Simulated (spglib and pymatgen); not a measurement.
A powder of Ba2IrO4 is tetragonal.

Simulated powder pattern, Ag Kα, λ = 0.560885 Å (kinematic, ideal powder, no thermal factors, no anomalous dispersion; the 18 strongest lines at most, above 1 %, up to 2θ = 30°):

| 2θ (°) | I/Imax (%) |
|---|---|
| 4.78 | 21 |
| 10.74 | 100 |
| 11.29 | 57 |
| 14.39 | 14 |
| 14.41 | 17 |
| 15.99 | 30 |
| 18.32 | 21 |
| 19.30 | 44 |
| 21.57 | 17 |
| 21.59 | 11 |
| 22.35 | 8.4 |
| 22.69 | 11 |
| 25.10 | 8.0 |
| 25.16 | 10 |
| 25.41 | 12 |
| 26.97 | 8.6 |
| 29.32 | 10 |
| 29.95 | 12 |

Question: What lattice and cell parameters give these lines?

Answer: Centring I, a = b = 4.0331 Å, c = 13.4368 Å, α = β = γ = 90.00°. Lines: 4.78° (002), 10.74° (103), 11.29° (110), 14.39° (006), 14.41° (105), 15.99° (200), 18.32° (116), 19.30° (213), 21.57° (206), 21.59° (215), 22.35° (118), 22.69° (220), 25.10° (208), 25.16° (303), 25.41° (310), 26.97° (226), 29.32° (316), 29.95° (323). The structure behind the pattern has space group I4/mmm (No. 139); the lines alone need not fix it.

The structure is the DFT-relaxed one (GGA, GGA+U or r2SCAN) of Materials Project entry mp-755117. Worked out with spglib and pymatgen to 0.01 Å.
